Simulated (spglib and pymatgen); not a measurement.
**CoSbS in Pmn2₁**

Space group Pmn2₁ (No. 31); a = 3.624 Å, b = 4.838 Å, c = 5.813 Å, α = β = γ = 90.00°

| atom | site | symmetry | x | y | z |
|---|---|---|---|---|---|
| Co | 2a | m.. | 0.0000 | 0.2803 | 0.9997 |
| Sb | 2a | m.. | 0.0000 | 0.0357 | 0.3730 |
| S | 2a | m.. | 0.0000 | 0.4569 | 0.6351 |

All S atoms are moved by 0.15 Å along [100], the rest is kept.

Question: Which space group has the crystal after this change?

Answer: Monoclinic, point group m (order 2, from 4), Pearson symbol mP6. Geometry alone; nothing is said of energy. Sites in one of the equivalent settings:

Space group Pc (No. 7); a = 3.6236 Å, b = 4.8380 Å, c = 6.8501 Å, α = 90.00°, β = 121.94°, γ = 90.00°

```csv
atom,site,symmetry,x,y,z
Co,2a,1,0.0003,0.7197,0.0003
Sb,2a,1,0.6270,0.9643,0.6270
S,2a,1,0.4063,0.5431,0.3649
```

Coordinates from mp-4962 of the Materials Project (computed, not measured). Worked out with spglib and pymatgen to 0.01 Å.
